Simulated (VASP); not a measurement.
# NaNiO2: cell size against the level of theory, part 3 of 7

Wanted: equilibrium cells of NaNiO2 at many levels, with their cost. The start is a computed cell from the Materials Project.

VASP 6.6.1, plane waves and PAW; the level of theory is named at each step.

So far. Step 2 (Magnetic order: ferromagnetic): The run ends ferromagnetic with a largest moment of 1.01 μB, and the mesh shows no gap. Step 3 (Magnetic order: antiferromagnetic, q = (0, 0, 1/2)): The energy lies +7.8 meV an atom from the first pattern. The run ends antiferromagnetic with a largest moment of 0.98 μB, and the mesh shows no gap.

**4. Magnetic order: antiferromagnetic, q = (1/2, 1/2, 1/2)**

Level of this step: LDA, DFT+U (Ni d 4 eV), spin-polarised from an antiferromagnetic start; plane waves and PAW (Na_pv, Ni, O) (VASP).

Next, a pattern with opposite moments, which needs a doubled cell; q is given in the reciprocal vectors of the primitive cell.

INCAR reads:

```
SYSTEM = NaNiO2
PREC = Accurate
ENCUT = 520
EDIFF = 1E-06
NELM = 100
ISMEAR = -1
SIGMA = 0.05
LREAL = .FALSE.
ALGO = Normal
GGA = CA
NBANDS = 41
ISPIN = 2
MAGMOM = 0 0 1 -1 0 0 0 0
LDAU = .TRUE.
LDAUTYPE = 2
LDAUL = -1 2 -1
LDAUU = 0 4 0
LDAUJ = 0 0 0
LDAUPRINT = 1
LASPH = .TRUE.
LMAXMIX = 4
LORBIT = 11
LWAVE = .FALSE.
LCHARG = .FALSE.
KPAR = 8
ISIF = 2
```

POSCAR reads:

```
NaNiO2
1.0
    2.9451838352      1.7004026800     10.3456967756
    0.0000000000      1.7004026800     10.3456967756
    1.4725919176     -0.8502013400     10.3456967756
Na Ni O
2 2 4
Direct
    0.7500000000      0.5000000000      0.5000000000
    0.2500000000      0.5000000000      0.5000000000
    0.0000000000      0.0000000000      0.0000000000
    0.5000000000      0.0000000000      0.0000000000
    0.8655171650      0.2689656700      0.2689656700
    0.3655171650      0.2689656700      0.2689656700
    0.6344828350      0.7310343300      0.7310343300
    0.1344828350      0.7310343300      0.7310343300
```

KPOINTS reads:

```
Automatic mesh
0
Gamma
9 9 9
0 0 0
```

Potentials, in the order of the species: Na_pv, Ni and O (PBE family, release 64).

Launch:

```
$ mpirun -np 8 vasp_std
```

Log:

```text
[... set-up lines as in an earlier step ...]
 entering main loop
       N       E                     dE             d eps       ncg     rms          rms(c)
DAV:   1     0.680209378088E+03    0.68021E+03   -0.27721E+04 14124   0.190E+03
DAV:   2     0.490012641206E+02   -0.63121E+03   -0.58634E+03 14508   0.496E+02
DAV:   3    -0.494029862465E+02   -0.98404E+02   -0.95192E+02 15993   0.197E+02
DAV:   4    -0.537896474690E+02   -0.43867E+01   -0.43511E+01 16081   0.434E+01
DAV:   5    -0.538788606162E+02   -0.89213E-01   -0.89156E-01 17172   0.612E+00    0.334E+01
DAV:   6    -0.547432516834E+02   -0.86439E+00   -0.76566E+01 20087   0.128E+02    0.457E+01
DAV:   7    -0.442986623109E+02    0.10445E+02   -0.25306E+01 17899   0.807E+01    0.106E+01
DAV:   8    -0.446270001844E+02   -0.32834E+00   -0.46895E+00 18907   0.169E+01    0.720E+00
DAV:   9    -0.446577084559E+02   -0.30708E-01   -0.32924E-01 17046   0.104E+01    0.271E+00
DAV:  10    -0.446693922375E+02   -0.11684E-01   -0.91919E-02 19167   0.212E+00    0.981E-01
DAV:  11    -0.446725959126E+02   -0.32037E-02   -0.20403E-02 16200   0.116E+00    0.267E-01
DAV:  12    -0.446732105842E+02   -0.61467E-03   -0.19249E-03 17192   0.362E-01    0.136E-01
DAV:  13    -0.446732695779E+02   -0.58994E-04   -0.42455E-04 16475   0.261E-01    0.428E-02
DAV:  14    -0.446732935658E+02   -0.23988E-04   -0.11690E-04 16600   0.905E-02    0.217E-02
DAV:  15    -0.446732975632E+02   -0.39974E-05   -0.20259E-05 19031   0.422E-02    0.114E-02
DAV:  16    -0.446732972354E+02    0.32782E-06   -0.33929E-06 13672   0.218E-02
   1 F= -.44673297E+02 E0= -.44654269E+02  d E =-.380558E-01  mag=    -0.0000
```

The job ended after 15 min (8 MPI ranks of Intel Xeon 6975P-C (Granite Rapids), shared host; peak memory 9.1 GiB; 1.7 h of CPU time).

From OUTCAR (step 4):

```text
  LATTYP: Found a trigonal (rhomboedric) cell.
 ALAT       =    10.4845033763
 COS(alpha) =     0.9605452684

The static configuration has the point symmetry D_3d.

 Found     85 irreducible k-points:

   k-points           NKPTS =     85   k-points in BZ     NKDIM =     85   number of bands    NBANDS=     41

   dimension x,y,z NGX =    84 NGY =   80 NGZ =   80
   dimension x,y,z NGXF=   168 NGYF=  160 NGZF=  160

   ENCUT  =  520.0 eV  38.22 Ry    6.18 a.u.  20.25 19.49 19.49*2*pi/ulx,y,z

   NELECT =      58.0000    total number of electrons

atom =   3  type =  2  l = 2

 onsite density matrix

spin component  1

  0.9467  0.0000 -0.0000 -0.0501  0.0000
  0.0000  0.8946  0.0000  0.0000 -0.0501
 -0.0000  0.0000  0.9778  0.0000 -0.0000
 -0.0501  0.0000  0.0000  0.8946 -0.0000
  0.0000 -0.0501 -0.0000 -0.0000  0.9467

spin component  2

  0.7383 -0.0000 -0.0000 -0.2983 -0.0000
 -0.0000  0.6071  0.0000 -0.0000 -0.2983
 -0.0000  0.0000  0.9747 -0.0000 -0.0000
 -0.2983 -0.0000 -0.0000  0.6071 -0.0000
 -0.0000 -0.2983 -0.0000 -0.0000  0.7383

 occupancies and eigenvectors

  o =  0.3673  v =  0.0000  0.0000  0.0000  0.0000  0.0000  0.0000  0.7794  0.0000 -0.0000  0.6265      0.0000  0.0000  0.0000  0.0000  0.0000  0.0000  0.0000  0.0000  0.0000  0.0000
  o =  0.3673  v =  0.0000  0.0000  0.0000  0.0000  0.0000  0.6265  0.0000  0.0000  0.7794  0.0000      0.0000  0.0000  0.0000  0.0000  0.0000  0.0000  0.0000  0.0000  0.0000  0.0000
  o =  0.8642  v =  0.0000  0.8548  0.0000  0.0000  0.5190  0.0000  0.0000  0.0000  0.0000  0.0000      0.0000  0.0000  0.0000  0.0000  0.0000  0.0000  0.0000  0.0000  0.0000  0.0000
  o =  0.8642  v = -0.5190  0.0000 -0.0000 -0.8548  0.0000  0.0000  0.0000  0.0000  0.0000  0.0000      0.0000  0.0000  0.0000  0.0000  0.0000  0.0000  0.0000  0.0000  0.0000  0.0000
  o =  0.9747  v =  0.0000  0.0000  0.0000  0.0000  0.0000  0.0000  0.0000 -1.0000  0.0000 -0.0000      0.0000  0.0000  0.0000  0.0000  0.0000  0.0000  0.0000  0.0000  0.0000  0.0000
  o =  0.9771  v =  0.0000 -0.5190  0.0000  0.0000  0.8548  0.0000  0.0000  0.0000  0.0000  0.0000      0.0000  0.0000  0.0000  0.0000  0.0000  0.0000  0.0000  0.0000  0.0000  0.0000
  o =  0.9771  v = -0.8548  0.0000  0.0000  0.5190 -0.0000  0.0000  0.0000  0.0000  0.0000  0.0000      0.0000  0.0000  0.0000  0.0000  0.0000  0.0000  0.0000  0.0000  0.0000  0.0000
  o =  0.9778  v =  0.0000 -0.0000 -1.0000  0.0000  0.0000  0.0000  0.0000  0.0000  0.0000  0.0000      0.0000  0.0000  0.0000  0.0000  0.0000  0.0000  0.0000  0.0000  0.0000  0.0000
  o =  0.9781  v =  0.0000  0.0000  0.0000  0.0000  0.0000  0.0000 -0.6265 -0.0000 -0.0000  0.7794      0.0000  0.0000  0.0000  0.0000  0.0000  0.0000  0.0000  0.0000  0.0000  0.0000
  o =  0.9781  v =  0.0000  0.0000  0.0000  0.0000  0.0000 -0.7794  0.0000  0.0000  0.6265  0.0000      0.0000  0.0000  0.0000  0.0000  0.0000  0.0000  0.0000  0.0000  0.0000  0.0000

atom =   4  type =  2  l = 2

 onsite density matrix

spin component  1

  0.7383 -0.0000 -0.0000 -0.2983 -0.0000
 -0.0000  0.6071  0.0000  0.0000 -0.2983
 -0.0000  0.0000  0.9747  0.0000 -0.0000
 -0.2983  0.0000  0.0000  0.6071 -0.0000
 -0.0000 -0.2983 -0.0000 -0.0000  0.7383

spin component  2

  0.9467  0.0000 -0.0000 -0.0501 -0.0000
  0.0000  0.8946  0.0000 -0.0000 -0.0501
 -0.0000  0.0000  0.9778 -0.0000 -0.0000
 -0.0501 -0.0000 -0.0000  0.8946 -0.0000
 -0.0000 -0.0501 -0.0000 -0.0000  0.9467

 occupancies and eigenvectors

  o =  0.3673  v =  0.0000 -0.7794 -0.0000  0.0000 -0.6265  0.0000  0.0000  0.0000  0.0000  0.0000      0.0000  0.0000  0.0000  0.0000  0.0000  0.0000  0.0000  0.0000  0.0000  0.0000
  o =  0.3673  v =  0.6265  0.0000  0.0000  0.7794  0.0000  0.0000  0.0000  0.0000  0.0000  0.0000      0.0000  0.0000  0.0000  0.0000  0.0000  0.0000  0.0000  0.0000  0.0000  0.0000
  o =  0.8642  v =  0.0000  0.0000  0.0000  0.0000  0.0000  0.0000 -0.8548 -0.0000 -0.0000 -0.5190      0.0000  0.0000  0.0000  0.0000  0.0000  0.0000  0.0000  0.0000  0.0000  0.0000
  o =  0.8642  v =  0.0000  0.0000  0.0000  0.0000  0.0000 -0.5190  0.0000 -0.0000 -0.8548 -0.0000      0.0000  0.0000  0.0000  0.0000  0.0000  0.0000  0.0000  0.0000  0.0000  0.0000
  o =  0.9747  v =  0.0000 -0.0000  1.0000  0.0000  0.0000  0.0000  0.0000  0.0000  0.0000  0.0000      0.0000  0.0000  0.0000  0.0000  0.0000  0.0000  0.0000  0.0000  0.0000  0.0000
  o =  0.9771  v =  0.0000  0.0000  0.0000  0.0000  0.0000  0.0000  0.5190 -0.0000  0.0000 -0.8548      0.0000  0.0000  0.0000  0.0000  0.0000  0.0000  0.0000  0.0000  0.0000  0.0000
  o =  0.9771  v =  0.0000  0.0000  0.0000  0.0000  0.0000 -0.8548 -0.0000  0.0000  0.5190  0.0000      0.0000  0.0000  0.0000  0.0000  0.0000  0.0000  0.0000  0.0000  0.0000  0.0000
  o =  0.9778  v =  0.0000  0.0000  0.0000  0.0000  0.0000  0.0000  0.0000  1.0000 -0.0000 -0.0000      0.0000  0.0000  0.0000  0.0000  0.0000  0.0000  0.0000  0.0000  0.0000  0.0000
  o =  0.9781  v =  0.0000 -0.6265 -0.0000 -0.0000  0.7794  0.0000  0.0000  0.0000  0.0000  0.0000      0.0000  0.0000  0.0000  0.0000  0.0000  0.0000  0.0000  0.0000  0.0000  0.0000
  o =  0.9781  v = -0.7794  0.0000  0.0000  0.6265  0.0000  0.0000  0.0000  0.0000  0.0000  0.0000      0.0000  0.0000  0.0000  0.0000  0.0000  0.0000  0.0000  0.0000  0.0000  0.0000

 E-fermi :   4.2010

 spin component 1
 k-point     1 :       0.0000    0.0000    0.0000
  band No.  band energies     occupation
    ...
     24       2.6460      1.00000
     25       2.6741      1.00000
     26       2.7262      1.00000
     27       2.7262      1.00000
     28       2.7814      1.00000
     29       4.8188      0.00000
     30       4.8188      0.00000
     31       6.5271      0.00000
     32       6.5271      0.00000
     33       8.3159      0.00000
    ...

 k-point     2 :       0.1111    0.0000    0.0000
  band No.  band energies     occupation
    ...
     24       2.6064      1.00000
     25       2.7105      1.00000
     26       2.7703      1.00000
     27       2.7948      1.00000
     28       3.0552      1.00000
     29       4.4183      0.01278
     30       4.7496      0.00002
     31       6.2088      0.00000
     32       6.4846      0.00000
     33       8.8601      0.00000
    ...

 k-point     3 :       0.2222   -0.0000    0.0000
  band No.  band energies     occupation
    ...
     25       2.5839      1.00000
     26       2.7338      1.00000
     27       2.7645      1.00000
     28       2.9713      1.00000
     29       3.7707      0.99982
     30       4.6583      0.00011
     31       5.7963      0.00000
     32       6.4204      0.00000
     33      10.0107      0.00000
     34      10.9848      0.00000
    ...

 k-point     4 :       0.3333    0.0000   -0.0000
  band No.  band energies     occupation
    ...
     25       2.3001      1.00000
     26       2.4210      1.00000
     27       2.5009      1.00000
     28       2.6975      1.00000
     29       3.8449      0.99919
     30       4.6728      0.00008
     31       5.8637      0.00000
     32       6.4097      0.00000
     33      11.1936      0.00000
     34      11.5675      0.00000
    ...

  Total       -4.8106065     -4.8106065     -3.5633807     -0.0000000      0.0000000     -0.0000000
  in kB      -99.1734038    -99.1734038    -73.4611303     -0.0000000      0.0000000     -0.0000000
  external PRESSURE =     -90.6026460 kB  Pullay stress =       0.0000000 kB

  energy-cutoff  :      520.00
  volume of cell :       77.72
      direct lattice vectors                 reciprocal lattice vectors
     2.945183835  1.700402680 10.345696776     0.339537379  0.196031997 -0.032219515
     0.000000000  1.700402680 10.345696776    -0.339537379  0.196031997  0.064439030
     1.472591918 -0.850201340 10.345696776     0.000000000 -0.392063994  0.064439030

 POSITION                                       TOTAL-FORCE (eV/Angst)
 -----------------------------------------------------------------------------------
      2.94518      1.70040     18.10497         0.000000     -0.000000      0.000000
      1.47259      0.85020     12.93212        -0.000000     -0.000000      0.000000
      0.00000      0.00000      0.00000         0.000000      0.000000      0.000000
      1.47259      0.85020      5.17285        -0.000000      0.000000     -0.000000
      2.94518      1.70040     14.51965         0.000000     -0.000000      0.500731
      1.47259      0.85020      9.34680         0.000000     -0.000000      0.500731
      2.94518      1.70040     21.69029         0.000000      0.000000     -0.500731
      1.47259      0.85020     16.51744         0.000000      0.000000     -0.500731
 -----------------------------------------------------------------------------------
    total drift:                                0.000000     -0.000000      0.000000

  FREE ENERGIE OF THE ION-ELECTRON SYSTEM (eV)
  ---------------------------------------------------
  free  energy   TOTEN  =       -44.6732972354 eV

  energy  without entropy=      -44.6352414473  energy(sigma->0) =      -44.65426934

 total charge
# of ion       s       p       d       tot
------------------------------------------
    1        0.075   6.014   0.000   6.089
    2        0.075   6.014   0.000   6.089
    3        0.424   0.603   8.293   9.321
    4        0.424   0.603   8.293   9.321
    5        1.553   3.379   0.000   4.932
    6        1.553   3.379   0.000   4.932
    7        1.553   3.379   0.000   4.932
    8        1.553   3.379   0.000   4.932
--------------------------------------------------
tot          7.208  26.751  16.587  50.546

 magnetization (x)
# of ion       s       p       d       tot
------------------------------------------
    1        0.000   0.000   0.000   0.000
    2        0.000   0.000   0.000   0.000
    3        0.002   0.005   0.995   1.002
    4       -0.002  -0.005  -0.995  -1.002
    5       -0.011   0.023   0.000   0.013
    6        0.011  -0.023   0.000  -0.013
    7        0.011  -0.023   0.000  -0.013
    8       -0.011   0.023   0.000   0.013
--------------------------------------------------
tot          0.000   0.000   0.000   0.000

[... 1 part as in an earlier step ...]

[... 6 further parts left out ...]
```

At this level the cell is under a tension of 9.1 GPa, so at these settings it is away from equilibrium.

Numbers from this step:

- SCF cycles: 16
- irreducible k-points: 85
- symmetry operations: 12
- free energy (TOTEN): -44.67 eV
- energy at zero smearing: -44.65 eV
- Fermi energy: 4.201 eV
- pressure: -9.060 GPa

Spin moment in the PAW sphere by atom:

```
atom  spin moment in the PAW sphere (μB)
 Na1                                0.00
 Na2                                0.00
 Ni3                                1.00
 Ni4                               -1.00
  O5                                0.01
  O6                               -0.01
  O7                               -0.01
  O8                                0.01
```

Force by atom:

```
atom  x (eV/Å)  y (eV/Å)  z (eV/Å)   size
 Na1     0.000     0.000     0.000  0.000
 Na2     0.000     0.000     0.000  0.000
 Ni3     0.000     0.000     0.000  0.000
 Ni4     0.000     0.000     0.000  0.000
  O5     0.000     0.000     0.501  0.501
  O6     0.000     0.000     0.501  0.501
  O7     0.000     0.000    -0.501  0.501
  O8     0.000     0.000    -0.501  0.501
```

The energy lies +1.5 meV an atom from the first pattern. The run ends antiferromagnetic with a largest moment of 1.00 μB, and the mesh shows no gap.

[end of part 3 of 7]

[Lines on the potential files, build, host, timing and source positions are cut from VASP's logs without a mark.]

[Logs are printed without paths, hosts, clocks, repeated set-up lines and the standing remarks that a program may print on its own settings, such as how far it seeks lower states.]

[Hosts, paths, dates, database ids (printed as entryN), source tags and the programs' standing remarks are cut or masked in the printed files.]

[A measured line is paired with the nearest computed mode of its activity, which favours agreement.]

[In band tables of VASP the shares of atoms and orbitals are scaled to a sum of 1 inside the atoms' spheres.]
